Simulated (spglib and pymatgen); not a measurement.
```
CELL_PARAMETERS angstrom
      4.79716    -3.08820     0.00000
      4.79716     3.08820     0.00000
     -3.56370     0.00000     7.46984
ATOMIC_POSITIONS crystal
  K  0.50000 0.50000 0.50000
  Mn 0.00000 0.50000 0.00000
  Mn 0.50000 0.00000 0.00000
  Cr 0.92568 0.92568 0.73323
  Cr 0.07432 0.07432 0.26677
  O  0.81529 0.81529 0.84918
  O  0.18471 0.18471 0.15082
  O  0.81407 0.81407 0.52074
  O  0.18593 0.18593 0.47926
  O  0.26031 0.81919 0.78553
  O  0.73969 0.18081 0.21447
  O  0.18081 0.73969 0.21447
  O  0.81919 0.26031 0.78553
  O  0.31245 0.31245 0.92485
  O  0.68755 0.68755 0.07515
```

Q: Give the reciprocal lattice vectors (with 2π) and the volume of the Brillouin zone.

A: rows in 1/Å:
```
 0.6549  -1.0173   0.3124
 0.6549   1.0173   0.3124
 0.0000   0.0000   0.8411
```

Zone volume 1.121 Å⁻³.

Q: Reduce the Γ-centred 5×5×3 Monkhorst–Pack mesh by symmetry and time reversal: how many points are left?

A: 24 of 75.

The structure is the DFT-relaxed one (GGA, GGA+U or r2SCAN) of Materials Project entry mp-1104505. (spglib and pymatgen; tolerance 0.01 Å.)
